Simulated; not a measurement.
DFT, PBE, plane waves, the program's default PAW files: diamond-structure Si with a vacancy, atoms displaced (Si215), unrelaxed at the host's lattice constant, 215 atoms. Basis and mesh were picked for this test and aren't claimed converged.

- cell: 16.29, 16.29, 16.29 Å; 90, 90, 90°
- distance to the nearest atom: 2.23 to 2.37 Å
- task: single point
- k mesh: 1×1×1
- hamiltonian.xc: pbe
- kind of files: paw
- scf.occupations.method: gaussian
- scf.occupations.width: 0.05 eV
- output.forces: true
- memory maximum (--max-ram): 200GiB
- accuracy: medium (default)
- basis.precision: auto (default)
- basis.xc_grid: 2 (default)
- scf.eigensolver.kind: auto (default)
- scf.mixing.algorithm: auto (default)
- scf.mixing.preconditioner: auto (default)
- scf.convergence.dr2_threshold: 1e-06 (default)
- scf.lower_state_search: light (default)
- k-points after symmetry: 1
- bands at the start: 645
- electrons: 860
- plane waves at Γ: 84727
- cutoff (eV): 420
- FFT grid: 120×120×120
- symmetry operations: 1

Hardware: Arm Neoverse V2, 96 cores on 1 socket, no SMT, 1 L3 cache group.

Times are wall-clock medians of two to five runs, from launch to exit, with nothing else on the machine. Unless noted, each process is bound to its own block of adjacent cores. Build: release build for Arm (Neoverse V2), one process with threads. Other compilers and libraries give other times. Scratch files lie in a memory file system.

Measured:

```csv
cores,layout,wall time
4,4 threads,55 s
8,8 threads,30 s
24,24 threads,13 s
32,32 threads,10 s
48,48 threads,7.9 s
```

Question: Take a serial part s and a parallel part w, T = s + w/p on p cores. What does the fit give for 16 threads and for 64 threads, and what is measured?

Answer: A fit of relative deviations gives s = 3.6 s and w = 210 core-seconds; it misses the rows shown by at most 5 %.

| cores | layout | fit | measured | measured against fit |
|---|---|---|---|---|
| 16 | 16 threads | 17 s | 17 s | +2 % |
| 64 | 64 threads | 6.9 s | 6.7 s | -3 % |

Efficiency, counted from 4 cores, is near one half at 64 cores. The shortest time, 5.8 s, comes at 88 cores. The largest part on 88 cores, band solves (diag), takes 42 s on 4 and 3.9 s there.

Keys are those of the program.
